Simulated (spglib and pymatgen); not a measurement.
Space group P2₁/c (No. 14); a = 7.7381 Å, b = 5.2866 Å, c = 7.4755 Å, α = γ = 90.00°, β = 100.62°

```json
[
 {"atom": "Na", "site": "4e", "symmetry": "1", "x": "0.3570", "y": "0.2200", "z": "0.1154"},
 {"atom": "Fe", "site": "4e", "symmetry": "1", "x": "0.1729", "y": "0.7400", "z": "0.3030"},
 {"atom": "F", "site": "4e", "symmetry": "1", "x": "0.3106", "y": "0.0235", "z": "0.3805"},
 {"atom": "F", "site": "4e", "symmetry": "1", "x": "0.6218", "y": "0.0420", "z": "0.1861"},
 {"atom": "F", "site": "4e", "symmetry": "1", "x": "0.1678", "y": "0.8689", "z": "0.0529"},
 {"atom": "F", "site": "4e", "symmetry": "1", "x": "0.0465", "y": "0.4293", "z": "0.2004"}
]
```

### Question
List the strongest reflections for Co Kα radiation (λ = 1.79026 Å).

### Answer
Simulated powder pattern, Co Kα, λ = 1.79026 Å (kinematic, ideal powder, no thermal factors, no anomalous dispersion; the 30 strongest lines at most, above 1 %, up to 2θ = 90°):

| 2θ (°) | d (Å) | I/Imax (%) | hkl |
|---|---|---|---|
| 13.52 | 7.606 | 30 | (100) |
| 23.80 | 4.341 | 85 | (110) |
| 27.23 | 3.803 | 32 | (200) |
| 28.20 | 3.674 | 44 | (002) |
| 28.99 | 3.576 | 31 | (-1 0 2)+(111) |
| 33.71 | 3.087 | 100 | (210) |
| 34.52 | 3.017 | 52 | (012) |
| 35.18 | 2.962 | 16 | (-1 1 2) |
| 39.19 | 2.669 | 13 | (112) |
| 40.94 | 2.559 | 11 | (-2 1 2) |
| 45.36 | 2.322 | 16 | (121) |
| 45.95 | 2.293 | 23 | (-3 1 1)+(-3 0 2) |
| 47.20 | 2.236 | 24 | (-1 1 3) |
| 48.71 | 2.170 | 7.9 | (220) |
| 54.31 | 1.961 | 8.4 | (-2 2 2) |
| 56.17 | 1.901 | 7.4 | (400) |
| 57.34 | 1.866 | 23 | (-1 0 4) |
| 58.58 | 1.830 | 18 | (320)+(-3 1 3) |
| 60.04 | 1.789 | 24 | (410) |
| 60.08 | 1.788 | 42 | (222)+(-2 0 4) |
| 62.11 | 1.735 | 16 | (014) |
| 62.23 | 1.732 | 13 | (-3 2 2) |
| 66.56 | 1.631 | 12 | (114) |
| 68.09 | 1.599 | 12 | (230) |
| 69.81 | 1.564 | 9.9 | (-3 1 4) |
| 71.92 | 1.524 | 6.5 | (-1 2 4) |
| 72.74 | 1.509 | 17 | (-2 3 2) |
| 72.77 | 1.509 | 8.5 | (412) |
| 76.29 | 1.449 | 6.7 | (-5 1 2) |
| 84.24 | 1.335 | 6.9 | (224) |

The structure is the DFT-relaxed one (GGA, GGA+U or r2SCAN) of Materials Project entry mp-18455. By spglib and pymatgen, symprec 0.01 Å.
